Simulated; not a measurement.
Pair distribution function (Cu-Cu) of composition Cu11Sn, cell Cu44Sn4, held well above this temperature first [in the run: it was liquid; mean temperature 1534 K (target 1500 K); density 7.51 g/cm³, volume +8 % from the start cell's; mean pressure 0.9 GPa against a target of 0; one k-point, which a denser mesh shifts by 0.1 GPa in pressure and 0.05 eV/Å in forces], from MD at 1534 K. The numbers are results of PBE (plane waves, PAW), not measurements. Volume per atom 15.06 Å³, mean pressure 0.9 GPa. The atoms began on random sites, so units and networks may differ from a laboratory melt's.

```
r (Å) | g(r)
     1.58 |  0.00
     1.66 |  0.00
     1.74 |  0.00
     1.82 |  0.00
     1.90 |  0.00
     1.98 |  0.00
     2.06 | # 0.06
     2.14 | #### 0.34
     2.22 | ########## 0.92
     2.30 | ################### 1.66
     2.38 | ############################ 2.45
     2.46 | ############################## 2.65
     2.54 | ############################# 2.54
     2.62 | ########################## 2.29
     2.70 | ###################### 1.97
     2.78 | ################### 1.67
     2.86 | ################ 1.44
     2.94 | ############# 1.16
     3.02 | ########## 0.90
     3.10 | ######### 0.82
     3.18 | ######## 0.74
     3.26 | ####### 0.64
     3.34 | ####### 0.61
     3.42 | ###### 0.56
     3.50 | ###### 0.54
     3.58 | ####### 0.58
     3.66 | ####### 0.58
     3.74 | ####### 0.64
     3.82 | ####### 0.64
     3.90 | ######## 0.72
     3.98 | ######### 0.78
     4.06 | ######### 0.83
     4.14 | ########### 0.95
     4.22 | ########### 0.99
     4.30 | ############ 1.09
     4.38 | ############# 1.14
     4.46 | ############# 1.19
```

Question: Read off where the first shell ends and the number of neighbours in it.

Answer: first minimum near 3.5 Å (g down to about 0.54); 11.0 Cu round each Cu in the shell, from n = 4πρ∫r²g(r)dr.
